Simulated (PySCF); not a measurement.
The group X on ethyl-X is varied. All species are isolated molecules in the gas phase. One relaxed conformer stands for each flexible species; it need not be the lowest. Strings in code marks are SMILES.

Computed with B3LYP-D3(BJ)/def2-TZVP (PySCF 2.14.0). B3LYP has the VWN-RPA correlation part, as in Gaussian. Delta-SCF ions had no search for a lower state. 

```tsv
species	HOMO–LUMO gap (eV)	S1 oscillator strength	vertical ionisation energy (Delta-SCF) (eV)
X = H (`CC`)	10.47	0.000	12.25
X = ethyl (`CCCC` (C–C–C–C torsion 180°))	9.77	0.000	11.18
X = chloro (`CCCl`)	8.53	[?]	[?]
X = bromo (`CCBr`)	7.28	0.001	10.36
X = amino (`CCN`)	7.30	0.024	9.38
X = dimethylamino (`CCN(C)C` (C–C–N–C torsion 65°))	6.51	[?]	8.00
X = acetyl (`CCC(C)=O` (C–C–C–O torsion 7°))	6.37	0.000	9.46
X = carboxy	7.81	0.001	10.57
X = mercapto (`SCC` (C–C–S–H torsion 62°))	[?]	[?]	[?]
X = boryl (`C(C)B`)	7.11	0.001	11.16
X = carbamoyl (`CCC(N)=O` (C–C–C–O torsion 25°))	[?]	0.001	[?]
X = difluoromethyl	[?]	0.009	11.78
```

Some entries are withheld; supply them.


- X = chloro (`CCCl`), S1 oscillator strength: 0.001
- X = chloro (`CCCl`), vertical ionisation energy (Delta-SCF) (eV): 10.93
- X = dimethylamino (`CCN(C)C` (C–C–N–C torsion 65°)), S1 oscillator strength: 0.021
- X = mercapto (`SCC` (C–C–S–H torsion 62°)), HOMO–LUMO gap (eV): 6.73
- X = mercapto (`SCC` (C–C–S–H torsion 62°)), S1 oscillator strength: 0.002
- X = mercapto (`SCC` (C–C–S–H torsion 62°)), vertical ionisation energy (Delta-SCF) (eV): 9.21
- X = carbamoyl (`CCC(N)=O` (C–C–C–O torsion 25°)), HOMO–LUMO gap (eV): 7.47
- X = carbamoyl (`CCC(N)=O` (C–C–C–O torsion 25°)), vertical ionisation energy (Delta-SCF) (eV): 9.64
- X = difluoromethyl, HOMO–LUMO gap (eV): 10.10
